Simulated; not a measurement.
Starting geometry of a relaxation: [C2H6ClGe]+ (intended: bonds 1 Cl–Ge, 2 C–Ge, 6 C–H), torsions set: C1-Ge2-C3-H8 = -60 deg, H5-C1-Ge2-C3 = 90 deg.

```xyz
10

C     -1.7418    -0.5298    -0.0456
Ge    -0.0673     0.5521    -0.1451
C      1.8196    -0.0172     0.1725
Cl    -0.3243     2.5417    -0.6086
H     -2.1241    -0.4732     0.9762
H     -1.5445    -1.5687    -0.3065
H     -2.4785    -0.0969    -0.7256
H      1.9033    -0.3891     1.1954
H      2.0485    -0.8290    -0.5213
H      2.5093     0.8101     0.0085
```
Charge +1, spin multiplicity 1.

### Question
What does the optimisation end at, by PBE0/def2-TZVP, restricted?

### Answer
After 45 energy evaluations the energy has fallen by 3.00 kcal/mol and the intended bonds are there. The end point (C1): very flat minimum (lowest mode 16 cm⁻¹; its symmetry is not resolved). The set torsions now read -28, 113°.

Final geometry:
```xyz
10

C     -1.6745    -0.5002     0.0341
Ge    -0.0607     0.5049    -0.1338
C      1.7493    -0.0400     0.1295
Cl    -0.3201     2.4821    -0.7084
H     -2.2350    -0.0972     0.8837
H     -1.4516    -1.5547     0.1948
H     -2.2716    -0.3562    -0.8695
H      1.7903    -0.8558     0.8526
H      2.1281    -0.3964    -0.8352
H      2.3459     0.8136     0.4520
```

Bonds are judged by distance (1.2 times the sum of covalent radii, 1.32 for bridging hydrogen, 1.5 where pieces are held stiffly; atoms across a flat four-ring of two O, N, S or halogen bridges, and doubly bridged s-block atoms, are not joined).
